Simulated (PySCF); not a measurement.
Gas-phase reaction: 2 BF₃.NH₃ + BH → 2 H₂ + 3 BHF₂ + N₂

Method: PySCF energies plus ideal-gas RRHO corrections (1 bar). † marks an energy on the PBE0/def2-TZVP geometry and frequencies; other levels use their own. MP2 freezes the core. All species are closed-shell singlets. B3LYP is the form with VWN-RPA correlation. Adducts (BF₃.NH₃) have no counterpoise correction, and HF, PBE, BLYP, B3LYP and PBE0 lack dispersion. BF₃.NH₃: computed as isolated molecules; such fragments, hydroxides, amides, oligomers or adducts are transient or little studied in the gas. MP2 isn't extrapolated to the basis-set limit; its ΔH°(298 K) is -157.2 kJ in def2-SVP and -147.6 kJ in def2-TZVPP. The harmonic model lacks anharmonicity and excited electronic states, which grow with temperature; levels with a mode under 35 cm⁻¹ are left out. Internal rotation in BF₃.NH₃ is treated as a harmonic vibration of one conformer, which makes the entropy rough.

ΔH° and ΔS° at 298 K: B3LYP/def2-TZVP† -177 kJ, 412 J/K; BLYP/def2-TZVP† -226 kJ, 412 J/K; MP2/def2-TZVPP† -148 kJ, 412 J/K; PBE/def2-SVP -121 kJ, 402 J/K; PBE/def2-TZVP† -152 kJ, 412 J/K.

Problem. With the heat capacities included, give log10 K (1 bar) at 500, 600, 1400, 2000, 2500 K from B3LYP/def2-TZVP†, BLYP/def2-TZVP†, MP2/def2-TZVPP†, PBE/def2-SVP, PBE/def2-TZVP†.

Solution. 
```json
[
 {"T (K)": "500", "B3LYP/def2-TZVP†": "40.0", "BLYP/def2-TZVP†": "45.2", "MP2/def2-TZVPP†": "37.0", "PBE/def2-SVP": "33.7", "PBE/def2-TZVP†": "37.5"},
 {"T (K)": "600", "B3LYP/def2-TZVP†": "37.0", "BLYP/def2-TZVP†": "41.3", "MP2/def2-TZVPP†": "34.4", "PBE/def2-SVP": "31.6", "PBE/def2-TZVP†": "34.8"},
 {"T (K)": "1400", "B3LYP/def2-TZVP†": "28.0", "BLYP/def2-TZVP†": "29.8", "MP2/def2-TZVPP†": "26.9", "PBE/def2-SVP": "25.2", "PBE/def2-TZVP†": "27.0"},
 {"T (K)": "2000", "B3LYP/def2-TZVP†": "25.7", "BLYP/def2-TZVP†": "27.0", "MP2/def2-TZVPP†": "25.0", "PBE/def2-SVP": "23.6", "PBE/def2-TZVP†": "25.1"},
 {"T (K)": "2500", "B3LYP/def2-TZVP†": "24.6", "BLYP/def2-TZVP†": "25.6", "MP2/def2-TZVPP†": "24.0", "PBE/def2-SVP": "22.7", "PBE/def2-TZVP†": "24.0"}
]
```
